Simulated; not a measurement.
Relaxation of [Ga(Me)2(NH3)]+ (intended: bonds 2 C–Ga, 6 C–H, 1 Ga–N, 3 H–N; all coordinates scaled by 0.88). Method: PBE0/def2-TZVP, restricted.

Input for the program:
```yaml
crystal:
  periodic: [false, false, false]
  atoms:
    - { symbol: Ga, position_ang: [0.0139, 0.4302, 0.1193] }
    - { symbol: C, position_ang: [1.3634, 1.0067, -0.9097] }
    - { symbol: H, position_ang: [2.1381, 0.4602, -0.7545] }
    - { symbol: H, position_ang: [1.5714, 1.9206, -0.699] }
    - { symbol: H, position_ang: [1.1076, 0.9469, -1.8346] }
    - { symbol: C, position_ang: [-1.32, 0.5394, 1.3097] }
    - { symbol: H, position_ang: [-1.8874, -0.2302, 1.2249] }
    - { symbol: H, position_ang: [-1.8328, 1.3357, 1.1478] }
    - { symbol: H, position_ang: [-0.9619, 0.5801, 2.2015] }
    - { symbol: N, position_ang: [-0.0386, -1.5006, -0.3854] }
    - { symbol: H, position_ang: [-0.587, -1.6511, -1.0827] }
    - { symbol: H, position_ang: [-0.3346, -2.0196, 0.2872] }
    - { symbol: H, position_ang: [0.7679, -1.8182, -0.6245] }
basis:
  gaussian: { orbitals: def2-TZVP }
hamiltonian:
  xc: pbe0
total_charge: 1
magnetization:
  spin_polarized: false
relax:
  f_tol: 0.004
  max_steps: 150
  escape_saddle: false
```

Output:

```
[...]
the calculation of the forces begins
reference -56073.77860150 eV, -2060.6733554329 hartree; 29, 29 occupied and 166, 166 virtual orbitals, 1324 factors
relax step  13: F+E_penalty+E_count = -56073.77857114 eV  Δ(F+E_penalty+E_count) = +1.415e-3 eV  max|allowed force component| = 1.813e-1 eV/Å  Δτ_max = 0.0438 Å  (30 SCF iters, rejected (line search))
these checks for a lower state are left out or cut short: starts, cluster_reference, orbital_swaps, neighbouring_geometries, increment
integrals: 0.12 GiB planned
1324 factors; their error is unknown
mean field: 1.06 GiB planned
mean field -56073.78030566 eV, -2060.6734180598 hartree, gradient 1.4e-5 eV, S^2 0.000000; 0 other end points of the search recorded, 0 dependent functions left out
the calculation of the forces begins
reference -56073.78033608 eV, -2060.6734191776 hartree; 29, 29 occupied and 166, 166 virtual orbitals, 1324 factors
relax step  14: F+E_penalty+E_count = -56073.78030566 eV  Δ(F+E_penalty+E_count) = -3.194e-4 eV  max|allowed force component| = 1.281e-2 eV/Å  Δτ_max = 0.0219 Å  (29 SCF iters, accepted)
these checks for a lower state are left out or cut short: starts, cluster_reference, orbital_swaps, neighbouring_geometries, increment
integrals: 0.12 GiB planned
1324 factors; their error is unknown
mean field: 1.06 GiB planned
mean field -56073.78069665 eV, -2060.6734324281 hartree, gradient 1.4e-5 eV, S^2 0.000000; 0 other end points of the search recorded, 0 dependent functions left out
the calculation of the forces begins
reference -56073.78072698 eV, -2060.6734335430 hartree; 29, 29 occupied and 166, 166 virtual orbitals, 1324 factors
relax step  15: F+E_penalty+E_count = -56073.78069665 eV  Δ(F+E_penalty+E_count) = -3.910e-4 eV  max|allowed force component| = 2.569e-2 eV/Å  Δτ_max = 0.0546 Å  (29 SCF iters, accepted)
these checks for a lower state are left out or cut short: starts, cluster_reference, orbital_swaps, neighbouring_geometries, increment
integrals: 0.12 GiB planned
1324 factors; their error is unknown
mean field: 1.06 GiB planned
mean field -56073.78073181 eV, -2060.6734337205 hartree, gradient 1.4e-5 eV, S^2 0.000000; 0 other end points of the search recorded, 0 dependent functions left out
the calculation of the forces begins
reference -56073.78076211 eV, -2060.6734348340 hartree; 29, 29 occupied and 166, 166 virtual orbitals, 1324 factors
relax step  16: F+E_penalty+E_count = -56073.78073181 eV  Δ(F+E_penalty+E_count) = -3.517e-5 eV  max|allowed force component| = 8.033e-2 eV/Å  Δτ_max = 0.0544 Å  (28 SCF iters, accepted)
these checks for a lower state are left out or cut short: starts, cluster_reference, orbital_swaps, neighbouring_geometries, increment
integrals: 0.12 GiB planned
1324 factors; their error is unknown
mean field: 1.06 GiB planned
mean field evaluation 128: about -56073.7810 eV, gradient 3.1e-3 eV
mean field -56073.78098066 eV, -2060.6734428654 hartree, gradient 1.4e-5 eV, S^2 0.000000; 0 other end points of the search recorded, 0 dependent functions left out
the calculation of the forces begins
reference -56073.78101096 eV, -2060.6734439788 hartree; 29, 29 occupied and 166, 166 virtual orbitals, 1324 factors
relax step  17: F+E_penalty+E_count = -56073.78098066 eV  Δ(F+E_penalty+E_count) = -2.488e-4 eV  max|allowed force component| = 1.713e-2 eV/Å  Δτ_max = 0.0035 Å  (30 SCF iters, accepted)
these checks for a lower state are left out or cut short: starts, cluster_reference, orbital_swaps, neighbouring_geometries, increment
integrals: 0.12 GiB planned
1324 factors; their error is unknown
mean field: 1.06 GiB planned
mean field -56073.78102489 eV, -2060.6734444909 hartree, gradient 1.4e-5 eV, S^2 0.000000; 0 other end points of the search recorded, 0 dependent functions left out
the calculation of the forces begins
reference -56073.78105519 eV, -2060.6734456042 hartree; 29, 29 occupied and 166, 166 virtual orbitals, 1324 factors
relax step  18: F+E_penalty+E_count = -56073.78102489 eV  Δ(F+E_penalty+E_count) = -4.423e-5 eV  max|allowed force component| = 7.835e-4 eV/Å  Δτ_max = 0.0094 Å  (29 SCF iters, accepted)
these checks for a lower state are left out or cut short: starts, cluster_reference, orbital_swaps, neighbouring_geometries, increment
integrals: 0.12 GiB planned
1324 factors; their error is unknown
mean field: 1.06 GiB planned
mean field -56073.78107200 eV, -2060.6734462221 hartree, gradient 1.4e-5 eV, S^2 0.000000; 0 other end points of the search recorded, 0 dependent functions left out
the calculation of the forces begins
reference -56073.78110230 eV, -2060.6734473354 hartree; 29, 29 occupied and 166, 166 virtual orbitals, 1324 factors
relax step  19: F+E_penalty+E_count = -56073.78107200 eV  Δ(F+E_penalty+E_count) = -4.711e-5 eV  max|allowed force component| = 7.784e-3 eV/Å  Δτ_max = 0.0249 Å  (28 SCF iters, accepted)
these checks for a lower state are left out or cut short: starts, cluster_reference, orbital_swaps, neighbouring_geometries, increment
integrals: 0.12 GiB planned
1324 factors; their error is unknown
mean field: 1.06 GiB planned
mean field -56073.78105692 eV, -2060.6734456678 hartree, gradient 1.4e-5 eV, S^2 0.000000; 0 other end points of the search recorded, 0 dependent functions left out
the calculation of the forces begins
reference -56073.78108723 eV, -2060.6734467816 hartree; 29, 29 occupied and 166, 166 virtual orbitals, 1324 factors
relax step  20: F+E_penalty+E_count = -56073.78105692 eV  Δ(F+E_penalty+E_count) = +1.508e-5 eV  max|allowed force component| = 2.113e-2 eV/Å  Δτ_max = 0.0277 Å  (29 SCF iters, rejected (line search))
these checks for a lower state are left out or cut short: starts, cluster_reference, orbital_swaps, neighbouring_geometries, increment
integrals: 0.12 GiB planned
1324 factors; their error is unknown
mean field: 1.06 GiB planned
mean field -56073.78109112 eV, -2060.6734469247 hartree, gradient 1.4e-5 eV, S^2 0.000000; 0 other end points of the search recorded, 0 dependent functions left out
the calculation of the forces begins
reference -56073.78112142 eV, -2060.6734480383 hartree; 29, 29 occupied and 166, 166 virtual orbitals, 1324 factors
relax step  21: F+E_penalty+E_count = -56073.78109112 eV  Δ(F+E_penalty+E_count) = -1.912e-5 eV  max|allowed force component| = 3.050e-3 eV/Å  Δτ_max = 0.0137 Å  (29 SCF iters, accepted)
these checks for a lower state are left out or cut short: starts, cluster_reference, orbital_swaps, neighbouring_geometries, increment
integrals: 0.12 GiB planned
1324 factors; their error is unknown
mean field: 1.06 GiB planned
mean field evaluation 160: about -56073.6054 eV, gradient 4.3e-4 eV
mean field -56073.78109370 eV, -2060.6734470195 hartree, gradient 1.4e-5 eV, S^2 0.000000; 0 other end points of the search recorded, 0 dependent functions left out
the calculation of the forces begins
reference -56073.78112400 eV, -2060.6734481331 hartree; 29, 29 occupied and 166, 166 virtual orbitals, 1324 factors
relax step  22: F+E_penalty+E_count = -56073.78109370 eV  Δ(F+E_penalty+E_count) = -2.578e-6 eV  max|allowed force component| = 1.481e-3 eV/Å  Δτ_max = 0.0070 Å  (30 SCF iters, accepted)
integrals: 0.12 GiB planned
1324 factors; their error is unknown
mean field: 1.06 GiB planned
mean field -56073.78109370 eV, -2060.6734470195 hartree, gradient 1.4e-5 eV, S^2 0.000000; 1 other end points of the search recorded, 0 dependent functions left out
the calculation of the forces begins
reference -56073.78112400 eV, -2060.6734481331 hartree; 29, 29 occupied and 166, 166 virtual orbitals, 1324 factors
Total energy: -56073.78112400 eV, -2060.6734481331 hartree
Atom 0 at     0.000527     0.371657     0.079232 Å, force    -0.000332     0.000286     0.000511 eV/Å
Atom 1 at     1.408350     1.129536    -1.002505 Å, force    -0.000230    -0.000325    -0.000073 eV/Å
Atom 2 at     2.375644     0.714754    -0.706873 Å, force    -0.000054    -0.000005     0.000019 eV/Å
Atom 3 at     1.445218     2.212563    -0.884781 Å, force    -0.000084    -0.000052     0.000056 eV/Å
Atom 4 at     1.246985     0.896452    -2.057890 Å, force     0.000153    -0.000014    -0.000037 eV/Å
Atom 5 at    -1.410469     0.613409     1.374481 Å, force    -0.000919     0.000178     0.000448 eV/Å
Atom 6 at    -2.356525     0.227140     0.987304 Å, force     0.001349     0.000603     0.000725 eV/Å
Atom 7 at    -1.535484     1.669126     1.615574 Å, force    -0.000089    -0.001336     0.000130 eV/Å
Atom 8 at    -1.174181     0.072778     2.294847 Å, force    -0.000233     0.000933    -0.001272 eV/Å
Atom 9 at     0.005294    -1.695223    -0.360806 Å, force     0.000118    -0.001481    -0.000645 eV/Å
Atom 10 at    -0.681523    -1.926373    -1.077730 Å, force     0.000723     0.000399     0.000243 eV/Å
Atom 11 at    -0.228768    -2.266091     0.449435 Å, force     0.000124     0.000780    -0.000295 eV/Å
Atom 12 at     0.904932    -2.019628    -0.710288 Å, force    -0.000526     0.000034     0.000192 eV/Å
Dipole moment:    -0.001838    -0.839304    -0.181062 e Å
```

Vibrations at the relaxed geometry, end of the output:

```
Atom 5 at    -1.410469     0.613409     1.374481 Å, force    -0.000872     0.000143     0.000456 eV/Å
Atom 6 at    -2.356525     0.227140     0.987303 Å, force     0.001295     0.000641     0.000737 eV/Å
Atom 7 at    -1.535484     1.669126     1.615574 Å, force    -0.000099    -0.001346     0.000144 eV/Å
Atom 8 at    -1.174181     0.072778     2.294847 Å, force    -0.000225     0.000924    -0.001291 eV/Å
Atom 9 at     0.005294    -1.695223    -0.360806 Å, force     0.000121    -0.001456    -0.000613 eV/Å
Atom 10 at    -0.681523    -1.926373    -1.077730 Å, force     0.000750     0.000387     0.000202 eV/Å
Atom 11 at    -0.228768    -2.266091     0.449435 Å, force     0.000113     0.000780    -0.000289 eV/Å
Atom 12 at     0.904932    -2.019628    -0.710288 Å, force    -0.000562    -0.000005     0.000218 eV/Å
Dipole moment:    -0.001837    -0.839306    -0.181064 e Å
Vibrations: 24.05 73.87 76.35 147.79 149.41 149.86 367.44 554.75 622.06 623.64 659.22 665.50 767.74 775.96 791.88 1248.38 1251.63 1321.55 1429.16 1437.01 1437.08 1443.95 1653.71 1653.99 3055.49 3056.65 3137.67 3138.62 3164.61 3165.17 3457.87 3552.78 3564.89 cm⁻¹, zero-point energy 3.014040 eV
```

Outcome: the intended bonds are there; minimum. Bonds are judged by distance (1.2 times the sum of covalent radii, 1.32 for bridging hydrogen, 1.5 where pieces are held stiffly; atoms across a flat four-ring of two O, N, S or halogen bridges, and doubly bridged s-block atoms, are not joined).
